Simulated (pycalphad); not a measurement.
Computed with pycalphad from the COST 507 light-alloy database (1999), at 1 atm. The data set is of 1999 and partly superseded. Phase fractions are per mole of atoms.

Task: Give the equilibrium state of Ni-84.28Cu (wt.%) at 1157 °C.

Result: 
```
T = 1430.00 K, P = 101325 Pa, N = 1 mol of atoms
G = -80259 J/mol, H = 38467 J/mol, S = 83.03 J/(mol K)  (SER reference)
chemical potentials (J/mol): Ni -87365, Cu -78824
phase             fraction      x(Ni)      x(Cu)
FCC_A1              0.6314     0.1924     0.8076
LIQUID              0.3686     0.1263     0.8737
```

FCC_A1 is fcc.
